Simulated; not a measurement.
Job for the program: R-B3LYP/def2-TZVPPD on C2H6 (SMILES CC) with ghost functions, monomers drawn apart or pushed together. Files ending in .json are basis or fitting sets from the Basis Set Exchange.

Input for the program:
```yaml
crystal:
  periodic: [false, false, false]
  atoms:
    - {symbol: C, position_ang: [0.27535479, 0.70634487, 4.89900082]}
    - {symbol: C, position_ang: [-0.26209857, -0.68266826, 5.22998971]}
    - {symbol: H, position_ang: [-0.44748746, 1.28548514, 4.32078936]}
    - {symbol: H, position_ang: [1.19539949, 0.64635070, 4.31418480]}
    - {symbol: H, position_ang: [0.49832379, 1.27287651, 5.80528982]}
    - {symbol: H, position_ang: [-1.18734230, -0.62332432, 5.80653011]}
    - {symbol: H, position_ang: [0.45733888, -1.25593581, 5.81787671]}
    - {symbol: H, position_ang: [-0.47318767, -1.25288460, 4.32342505]}
basis:
  gaussian:
    orbitals: def2-TZVPPD.json
    ghost_atoms:
      - {symbol: As, position_ang: [-0.01282594, -0.08954122, -0.23972559]}
      - {symbol: H, position_ang: [-0.53583125, -0.00309265, -1.67048124]}
      - {symbol: H, position_ang: [0.24337424, 1.41199377, -0.18167388]}
      - {symbol: H, position_ang: [-1.41256302, 0.06973803, 0.34269169]}
hamiltonian:
  xc: {name: B3LYP}
scf: {lower_state_search: off}
```

Program output:

```
WARN dft: RAYON_NUM_THREADS=2 ignored (pool sized by the plan → 2); use --threads N
Functional definition: B3LYP
these checks for a lower state are left out or cut short: stability, starts, cluster_reference, orbital_swaps, neighbouring_geometries, increment
integrals: 0.18 GiB planned
1257 factors; their error is unknown
mean field: 1.56 GiB planned
mean field evaluation 1: about -2165.0946 eV, gradient 5.9e1 eV
mean field evaluation 2: about -2159.2165 eV, gradient 7.4e1 eV
mean field evaluation 4: about -2173.2952 eV, gradient 8.2e-1 eV
mean field evaluation 8: about -2173.2736 eV, gradient 8.9e-3 eV
mean field evaluation 16: about -2173.2736 eV, gradient 7.7e-6 eV
mean field -2173.27357871 eV, -79.8663309200 hartree, gradient 7.7e-6 eV, S^2 0.000000; 0 other end points of the search recorded, 0 dependent functions left out
reference -2173.27382299 eV, -79.8663398968 hartree; 9, 9 occupied and 272, 272 virtual orbitals, 1257 factors
Total energy: -2173.27382299 eV, -79.8663398968 hartree
Checks for a lower state left out: stability, starts, cluster_reference, orbital_swaps, neighbouring_geometries, increment
```

The run converged.

Cost: about 10 core-seconds (a rough figure).
